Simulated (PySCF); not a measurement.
Gas-phase reaction: 2 Al + 4 HCl ⇌ 2 AlH₂Cl + Cl₂

Computed with PySCF and rigid-rotor harmonic-oscillator thermochemistry at 1 bar. † marks an energy on the PBE0/def2-TZVP geometry and frequencies; other levels use their own. CCSD(T) freezes the core. 6-31G* has spherical d functions here. Open shells (unrestricted): Al (multiplicity 2); the rest are closed-shell singlets. Spin-orbit splitting is ignored; it lowers the true energy and changes the entropy of Al. B3LYP is the form with VWN-RPA correlation. AlH₂Cl: computed as isolated molecules; such fragments, hydroxides, amides, oligomers or adducts are transient or little studied in the gas. CCSD(T) isn't extrapolated to the basis-set limit.

| level | ΔH°(298 K), kJ |
|---|---|
| B3LYP/6-31G* | -533 |
| CCSD(T)/def2-SVP† | [?] |
| HF/def2-TZVP† | -443 |
| PBE/def2-SVP | [?] |
| PBE/def2-TZVP† | [?] |
| PBE0/def2-QZVP† | [?] |
| LDA/def2-TZVP† | -587 |
| ωB97M-V/def2-TZVP† | -556 |

Problem. Complete the blanks.

Solution. 
- CCSD(T)/def2-SVP†, ΔH°(298 K), kJ: -483
- PBE/def2-SVP, ΔH°(298 K), kJ: -537
- PBE/def2-TZVP†, ΔH°(298 K), kJ: -522
- PBE0/def2-QZVP†, ΔH°(298 K), kJ: -518
